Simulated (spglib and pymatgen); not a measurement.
# DyTlSe$_{2}$ structure problem

DyTlSe$_{2}$: trigonal, a = 4.1644 Å, b = 4.1644 Å, c = 23.1903 Å, α = 90.00°, β = 90.00°, γ = 120.00°.

Question: Give the spacings of the planes (-1 0 2) and (231) and the angle between them.

Answer: d(-1 0 2) = 3.444 Å, d(231) = 0.827 Å, angle between normals 139.1°; both lie in the zone [-6 5 -3].

Question: Give the spacings of the planes (223) and (0 -1 2) and the angle between them.

Answer: d(223) = 1.032 Å, d(0 -1 2) = 3.444 Å, angle between normals 141.3°; both lie in the zone [7 -4 -2].

Question: Give the spacings of the planes (-1 3 -2) and (322) and the angle between them.

Answer: d(-1 3 -2) = 1.354 Å, d(322) = 0.825 Å, angle between normals 56.6°; both lie in the zone [10 -4 -11].

Coordinates from mp-568062 of the Materials Project (computed, not measured). (spglib and pymatgen; tolerance 0.01 Å.)
